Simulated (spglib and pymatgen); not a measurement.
Space group P2₁/c (No. 14); a = 7.690 Å, b = 5.556 Å, c = 7.710 Å, α = γ = 90.00°, β = 100.75°

```
atom  site  symmetry       x       y       z
----  ----  --------  ------  ------  ------
Pr      4e         1  0.8475  0.2734  0.0990
Sb      4e         1  0.3362  0.2678  0.1996
O       4e         1  0.1212  0.4757  0.1731
O       4e         1  0.3333  0.1459  0.4463
O       4e         1  0.1716  0.0050  0.1315
O       4e         1  0.5591  0.0871  0.2055
```

Question: List the spots of the zero-order Laue zone for the beam along [011].

Answer: one of each Friedel pair, out to 0.60 1/Å (kinematic intensities, thin crystal, no double diffraction; above 0.5 % of the strongest):

| hkl | g (1/Å) | d (Å) | I (%) |
|---|---|---|---|
| 100 | 0.132 | 7.555 | 5.4 |
| 0 1 -1 | 0.223 | 4.480 | 3.1 |
| 200 | 0.265 | 3.778 | 54 |
| 2 1 -1 | 0.327 | 3.059 | 4.1 |
| 2 -1 1 | 0.365 | 2.743 | 0.8 |
| 300 | 0.397 | 2.518 | 4.6 |
| 3 1 -1 | 0.434 | 2.307 | 7.7 |
| 0 2 -2 | 0.446 | 2.240 | 0.6 |
| 3 -1 1 | 0.477 | 2.099 | 0.8 |
| 1 -2 2 | 0.479 | 2.086 | 45 |
| 2 2 -2 | 0.493 | 2.027 | 64 |
| 400 | 0.529 | 1.889 | 79 |
| 2 -2 2 | 0.544 | 1.840 | 100 |
| 4 1 -1 | 0.551 | 1.814 | 0.5 |
| 3 2 -2 | 0.564 | 1.774 | 46 |
| 4 -1 1 | 0.597 | 1.675 | 2.0 |

Coordinates from mp-13194 of the Materials Project (computed, not measured). Worked out with spglib and pymatgen to 0.01 Å.
